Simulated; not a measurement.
System: O vacancy in TeO2 (P4_12_12) (charge state +2). Calculation: PBE, PAW (plane waves to 420 eV).

Cell of 48 host sites held at the relaxed PBE lattice; the Γ point alone; Fermi-Dirac width 0.01 eV, spin-restricted; finite-size errors left in. Static, classical nuclei. Spin-orbit coupling is left out. The charge state is imposed; whether it is stable for some Fermi level was not computed. Forms of the defect that were not tried may lie lower.

Barriers: single points on a 2×2×2 k-point mesh shifted by half a step at the bands' geometries (they differ from the bands' own by up to 0.09 eV, and are uncertain by about as much).

The step: a nearby O atom hops onto the vacant site; the atom moves 2.93 Å along (0.39, 0.07, 0.28) of the unit cell; the moving atom starts with neighbours Te at 1.89, Te at 2.25 Å and ends with Te at 1.97, Te at 2.02 Å.

Task: What is the computed migration barrier of this step (PBE, PAW)?

Result: 0.70 eV, the same both ways. At the saddle the moving atom has neighbours Te at 1.86 Å. The check of the saddle point's order was inconclusive.
